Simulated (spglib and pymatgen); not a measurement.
# SrTl$_{2}$ in P6₃/mmc

Space group P6₃/mmc (No. 194); a = b = 5.1196 Å, c = 8.3406 Å, α = β = 90.00°, γ = 120.00°

```json
[
 {"atom": "Sr", "site": "2b", "symmetry": "-6m2", "x": "0.0000", "y": "0.0000", "z": "0.2500"},
 {"atom": "Tl", "site": "4f", "symmetry": "3m.", "x": "0.3333", "y": "0.6667", "z": "0.0487"}
]
```

How many optical modes are there at Γ, of which symmetry, and which show in IR and Raman spectra?

Point group 6/mmm, 6 atoms in the primitive cell, 18 modes. Γ = A1g + 2B1g + E1g + 2E2g + 2A2u + B2u + 2E1u + E2u. Acoustic: A2u + E1u. IR active: A2u + E1u. Raman active: A1g + E1g + 2E2g. Silent: 2B1g + B2u + E2u. (Labels as in phonopy's character tables, standard setting.)

Coordinates from mp-30877 of the Materials Project (computed, not measured). Worked out with spglib and pymatgen to 0.01 Å.
